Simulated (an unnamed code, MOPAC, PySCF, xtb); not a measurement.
Noncovalent pair: FH2Sb (SMILES [F][SbH2]) (first 4 atoms) with FH2Sb (SMILES [F][SbH2]); geometry from B3LYP-D3(BJ)/def2-TZVP, rigid monomers moved along the line of their centres of mass till F1···Sb6 is 3.31 Å.
(charge 0, multiplicity 1):
```xyz
8

F      1.0039    -0.0292     0.9128
Sb    -0.7070    -0.0093    -0.0477
H     -1.1484    -1.5950     0.4409
H      0.0398    -0.6568    -1.4681
F     -0.8947     0.1060     3.2538
Sb     0.7816    -0.2586     4.2062
H      0.9016    -1.8759     3.6422
H     -0.0856    -0.8105     5.5983
```

Monomers are frozen at their geometry in the pair; levels with a basis set take the counterpoise correction. Rows marked so take none.

Frozen-core correlation. Filled d and f shells under p-block atoms count as core. CBS(a, b) extrapolates the correlation energy as X⁻³ and adds the Hartree–Fock energy of set b. Rows in STO-3G carry no dispersion term and start afresh at each structure; the Pople sets are all-electron and without relativity. The state reached by PM6 isn't checked.

Run with the unnamed code (Gaussian orbitals); MOPAC for PM6 (differences of heats of formation); PySCF for STO-3G rows, the dispersion terms; xtb for the GFN methods.  In def2 rows elements past Kr take small-core potentials, without spin–orbit coupling.

| level | interaction energy (meV) |
|---|---|
| GFN-FF | -123.5 |
| PM6 | -226.7 |
| HF/STO-3G (no counterpoise) | -88.4 |
| r2SCAN-D4/def2-TZVPPD | -267.0 |
| B3LYP/def2-TZVPPD | -171.3 |
| B3LYP-D4/def2-TZVPPD | -295.6 |
| SCS-MP2/def2-TZVPPD | -229.6 |
| CCSD/def2-SVPD | -242.8 |
| MP2/CBS(def2-SVPD, def2-TZVPPD) + ΔCCSD(T)/def2-SVPD | ? |

Question: Complete the blanks.

Answer: 
- MP2/CBS(def2-SVPD, def2-TZVPPD) + ΔCCSD(T)/def2-SVPD, interaction energy (meV): -257.5

The unnamed code is an electronic-structure program.
